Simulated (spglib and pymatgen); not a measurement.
**Pr$_{2}$Cu$_{2}$O$_{5}$: a form to analyse**

An unreduced description of a crystal follows.

```
CELL_PARAMETERS angstrom
     -5.57268   -10.34921     3.88698
      0.00000     0.00000     3.88698
     -5.57268     0.00000     0.00000
ATOMIC_POSITIONS crystal
  Cu 0.50650 0.51907 0.49266
  Cu 0.30378 0.72179 0.29298
  Cu 0.00650 0.01907 0.09026
  Cu 0.80378 0.22179 0.69538
  O  0.61394 0.41163 0.10344
  O  0.11394 0.91163 0.26460
  O  0.00912 0.51645 0.06299
  O  0.50912 0.01645 0.51469
  O  0.30116 0.22441 0.27095
  O  0.90514 0.12043 0.89282
  O  0.19634 0.82923 0.68220
  O  0.80116 0.72441 0.72265
  O  0.69634 0.32923 0.52104
  O  0.40514 0.62043 0.89282
  Pr 0.76361 0.76196 0.21270
  Pr 0.04667 0.47890 0.57294
  Pr 0.26361 0.26196 0.85600
  Pr 0.54667 0.97890 0.92964
```

Task: What is the symmetry of this crystal? Give space group, standard cell and sites.

Result: Orthorhombic, point group mmm, Pearson symbol oP18; the primitive cell holds 18 atoms. Sites, in one of the equivalent choices of origin:

Space group Pbam (No. 55); a = 5.5727 Å, b = 10.3492 Å, c = 3.8870 Å, α = 90.00°, β = 90.00°, γ = 90.00°

```tsv
atom	site	symmetry	x	y	z
Pr	4h	..m	0.3216	0.3585	0.5000
Cu	4g	..m	0.2988	0.1014	0.0000
O	4h	..m	0.2742	0.1040	0.5000
O	4g	..m	0.0806	0.2912	0.0000
O	2a	..2/m	0.0000	0.0000	0.0000
```

Coordinates from mp-1188871 of the Materials Project (computed, not measured). Analysis: spglib and pymatgen, 0.01 Å.
